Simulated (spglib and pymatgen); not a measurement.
**Ba2Yb(CuO2)4: one structure**

```cif
data_Ba4Cu8O16Yb2
_chemical_formula_sum 'Ba4 Yb2 Cu8 O16'
_space_group_name_H-M_alt 'Cmmm'
_space_group_IT_number 65
_space_group_name_Hall '-C 2 2'
_cell_length_a 3.83237
_cell_length_b 27.89398
_cell_length_c 3.86423
_cell_angle_alpha 90.000
_cell_angle_beta 90.000
_cell_angle_gamma 90.000
loop_
_space_group_symop_operation_xyz
  'x, y, z'
  '-x, -y, -z'
  '-x, -y, z'
  'x, y, -z'
  'x, -y, -z'
  '-x, y, z'
  '-x, y, -z'
  'x, -y, z'
  'x+1/2, y+1/2, z'
  '-x+1/2, -y+1/2, -z'
  '-x+1/2, -y+1/2, z'
  'x+1/2, y+1/2, -z'
  'x+1/2, -y+1/2, -z'
  '-x+1/2, y+1/2, z'
  '-x+1/2, y+1/2, -z'
  'x+1/2, -y+1/2, z'
loop_
_atom_site_label
_atom_site_type_symbol
_atom_site_symmetry_multiplicity
_atom_site_Wyckoff_symbol
_atom_site_fract_x
_atom_site_fract_y
_atom_site_fract_z
_atom_site_occupancy
Ba1 Ba 4 j 0.50000 0.13040 0.50000 1
Yb1 Yb 2 c 0.00000 0.50000 0.50000 1
Cu1 Cu 4 i 0.00000 0.05720 0.00000 1
Cu2 Cu 4 i 0.00000 0.21220 0.00000 1
O1 O 4 i 0.00000 0.28000 0.00000 1
O2 O 4 i 0.00000 0.44700 0.00000 1
O3 O 4 j 0.50000 0.44650 0.50000 1
O4 O 4 i 0.00000 0.14670 0.00000 1
```

Which lines does a powder of this crystal give with Cu Kα1 radiation (λ = 1.54056 Å)?

Simulated powder pattern, Cu Kα1, λ = 1.54056 Å (kinematic, ideal powder, no thermal factors, no anomalous dispersion; the 30 strongest lines at most, above 1 %, up to 2θ = 90°):

```tsv
2θ (°)	I/Imax (%)	hkl
6.33	100	(020)
23.41	16	(110)
23.88	24	(021)
25.53	8.8	(080)
26.35	14	(041)
30.05	28	(061)
32.38	81	(170)
33.05	98	(111)
34.62	69	(081)
37.28	22	(190)
38.70	7.1	(0 12 0)
40.09	18	(171)
44.26	17	(191)
45.49	13	(0 14 0)
46.99	29	(002)
47.40	28	(200)
57.15	9.3	(261)
57.99	8.5	(0 16 1)
58.22	31	(172)
60.02	28	(281)
60.23	26	(1 15 1)
61.46	9.5	(192)
67.47	7.4	(0 14 2)
67.80	7.3	(2 14 0)
68.97	17	(202)
78.06	7.0	(2 16 1)
78.32	8.4	(113)
78.57	6.4	(370)
78.94	8.2	(311)
86.56	7.4	(2 14 2)
```

The structure is the DFT-relaxed one (GGA, GGA+U or r2SCAN) of Materials Project entry mp-15039. Analysis: spglib and pymatgen, 0.01 Å.
